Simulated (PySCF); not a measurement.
Sn(H)3(NMe2) (C₂H₉NSn), SMILES C[N](C)[SnH3]. Heavy atoms are numbered as in [SnH3:1][N:2]([CH3:3])[CH3:4]. Hydrogens are named by the atom that carries them.

Coordinates come from a B3LYP-D3(BJ)/def2-SVP optimisation. The structure was generated by enumeration; whether it is a known compound was not checked. The def2 effective core potentials stand for the cores of Sn; spin–orbit coupling is left out.

Method: PBE/def2-TZVP in PySCF.

ESP charges are fitted to the potential on shells at 1.4 to 2.0 van der Waals radii. Atomic charges (e), one atom of each kind:

```csv
atom,Mulliken,Löwdin,ESP fit
Sn1 (SnH3),0.43,0.36,0.34
N2,-0.33,-0.12,-0.08
C3 (CH3),-0.29,-0.38,-0.46
H on Sn1,-0.07,-0.06,-0.08
H on C3,0.11,0.11,0.15
```
